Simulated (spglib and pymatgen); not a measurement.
# DyMgAg in P-62m

Space group P-62m (No. 189); a = b = 7.544 Å, c = 4.228 Å, α = β = 90.00°, γ = 120.00°

```csv
atom,site,symmetry,x,y,z
Dy,3g,m2m,0.4142,0.4142,0.5000
Mg,3f,m2m,0.0000,0.2437,0.0000
Ag,2c,-6..,0.3333,0.6667,0.0000
Ag,1b,-62m,0.0000,0.0000,0.5000
```

In a 2×2×2 supercell of the conventional cell, repeated periodically, the Ag atom at (0.0000, 0.0000, 0.5000) of the first cell is replaced by Sc; no atom relaxes.

Which space group has the crystal after this change?

Hexagonal, point group -6m2 (order 12, from 12), Pearson symbol hP72. (No energy is implied.) Sites in one of the equivalent settings:

Space group P-62m (No. 189); a = b = 15.0887 Å, c = 8.4567 Å, α = β = 90.00°, γ = 120.00°

| atom | site | symmetry | x | y | z |
|---|---|---|---|---|---|
| Dy | 3f | m2m | 0.2071 | 0.2071 | 0.0000 |
| Dy | 3g | m2m | 0.2071 | 0.2071 | 0.5000 |
| Dy | 6j | m.. | 0.2929 | 0.5000 | 0.0000 |
| Dy | 6k | m.. | 0.2929 | 0.5000 | 0.5000 |
| Dy | 3f | m2m | 0.0000 | 0.2929 | 0.0000 |
| Dy | 3g | m2m | 0.7071 | 0.7071 | 0.5000 |
| Mg | 6i | ..m | 0.3781 | 0.3781 | 0.2500 |
| Mg | 12l | 1 | 0.1219 | 0.5000 | 0.2500 |
| Mg | 6i | ..m | 0.8781 | 0.8781 | 0.2500 |
| Ag | 12l | 1 | 0.1667 | 0.3333 | 0.2500 |
| Ag | 4h | 3.. | 0.3333 | 0.6667 | 0.2500 |
| Sc | 1a | -62m | 0.0000 | 0.0000 | 0.0000 |
| Ag | 1b | -62m | 0.0000 | 0.0000 | 0.5000 |
| Ag | 3f | m2m | 0.0000 | 0.5000 | 0.0000 |
| Ag | 3g | m2m | 0.5000 | 0.5000 | 0.5000 |

Structure: Materials Project mp-1078820, relaxed with DFT. Worked out with spglib and pymatgen to 0.01 Å.
